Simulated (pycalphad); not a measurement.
An equivalent pycalphad script:

```python
from pycalphad import Database, equilibrium, calculate, variables as v
import numpy as np
db = Database('COST507.tdb')
comps = ['SN', 'ZN', 'VA']
phases = ['BCT_A5', 'HCP_ZN', 'LIQUID']
eq = equilibrium(db, comps, phases, {v.X('ZN'): 0.438, v.T: np.arange(900, 299, -20), v.P: 101325, v.N: 1}, output=['HM', 'SM'])
```

Computed with pycalphad from the COST 507 light-alloy database (1999), at 1 atm. The data set is of 1999 and partly superseded. Amounts are mole fractions of atoms.

Results at three of the temperatures:

```
T = 820.00 K, P = 101325 Pa, N = 1 mol of atoms
G = -53610 J/mol, H = 24892 J/mol, S = 95.73 J/(mol K)  (SER reference)
chemical potentials (J/mol): Sn -58525, Zn -47304
phase             fraction      x(Sn)      x(Zn)
LIQUID              1.0000     0.5620     0.4380
```

```
T = 800.00 K, P = 101325 Pa, N = 1 mol of atoms
G = -51702 J/mol, H = 24340 J/mol, S = 95.05 J/(mol K)  (SER reference)
chemical potentials (J/mol): Sn -56542, Zn -45493
phase             fraction      x(Sn)      x(Zn)
LIQUID              1.0000     0.5620     0.4380
```

```
T = 740.00 K, P = 101325 Pa, N = 1 mol of atoms
G = -46063 J/mol, H = 22685 J/mol, S = 92.90 J/(mol K)  (SER reference)
chemical potentials (J/mol): Sn -50673, Zn -40148
phase             fraction      x(Sn)      x(Zn)
LIQUID              1.0000     0.5620     0.4380
```

Changes of the phase set, refined by bisection:

```json
[
 {"T (K)": "592.6", "phases above": "liquid", "phases below": "hcp (Zn) + liquid"},
 {"T (K)": "471.7", "phases above": "hcp (Zn) + liquid", "phases below": "bct (Sn) + hcp (Zn)"}
]
```
